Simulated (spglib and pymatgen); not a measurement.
Space group Pbam (No. 55); a = 7.591 Å, b = 8.668 Å, c = 5.976 Å, α = 90.00°, β = 90.00°, γ = 90.00°

```csv
atom,site,symmetry,x,y,z
Mn,4h,..m,0.3962,0.3547,0.5000
Fe,4f,..2,0.0000,0.5000,0.2565
Bi,4g,..m,0.1612,0.1700,0.0000
O,4h,..m,0.1564,0.4193,0.5000
O,4g,..m,0.1625,0.4439,0.0000
O,8i,1,0.3825,0.2076,0.2556
O,4e,..2,0.0000,0.0000,0.2900
```

Question: Compute the powder pattern for Mo Kα radiation (λ = 0.71073 Å).

Answer: Simulated powder pattern, Mo Kα, λ = 0.71073 Å (kinematic, ideal powder, no thermal factors, no anomalous dispersion; the 30 strongest lines at most, above 1 %, up to 2θ = 45°):

```tsv
2θ (°)	d (Å)	I/Imax (%)	hkl
6.82	5.976	54	(001)
10.84	3.764	22	(120)
11.63	3.509	16	(021)
11.73	3.477	16	(210)
12.74	3.204	18	(201)
12.81	3.185	93	(121)
13.58	3.005	100	(211)
13.66	2.988	21	(002)
14.30	2.855	13	(220)
15.12	2.700	30	(130)
15.43	2.648	23	(112)
16.61	2.460	24	(022)+(131)
17.41	2.348	18	(202)
18.04	2.266	31	(212)
19.64	2.084	16	(140)
20.43	2.003	13	(132)
20.81	1.968	25	(141)
21.52	1.904	12	(330)
22.10	1.854	11	(410)
22.60	1.814	24	(331)
23.29	1.761	20	(123)
23.37	1.754	14	(042)
23.73	1.728	22	(213)
24.00	1.709	12	(142)
25.58	1.605	37	(332)
25.63	1.602	12	(402)
26.07	1.575	12	(412)
26.95	1.525	15	(251)
27.52	1.494	13	(004)
29.93	1.376	11	(333)
```

Structure: Materials Project mp-616515, relaxed with DFT. (spglib and pymatgen; tolerance 0.01 Å.)
